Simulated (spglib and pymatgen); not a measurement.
Space group Cmcm (No. 63); a = 4.205 Å, b = 16.424 Å, c = 4.115 Å, α = β = γ = 90.00°

```csv
atom,site,symmetry,x,y,z
Ce,4c,m2m,0.0000,0.1043,0.7500
Si,4c,m2m,0.0000,0.5364,0.2500
Si,4c,m2m,0.0000,0.2488,0.2500
Cu,4c,m2m,0.0000,0.6786,0.2500
```

**Question.** How many optical modes are there at Γ, of which symmetry, and which show in IR and Raman spectra?

**Answer.** Point group mmm, 8 atoms in the primitive cell, 24 modes. Γ = 4Ag + 4B1g + 4B3g + 4B1u + 4B2u + 4B3u. Acoustic: B1u + B2u + B3u. IR active: 3B1u + 3B2u + 3B3u. Raman active: 4Ag + 4B1g + 4B3g. Silent: none. (Labels as in phonopy's character tables, standard setting.)

Coordinates from mp-1080057 of the Materials Project (computed, not measured). Worked out with spglib and pymatgen to 0.01 Å.
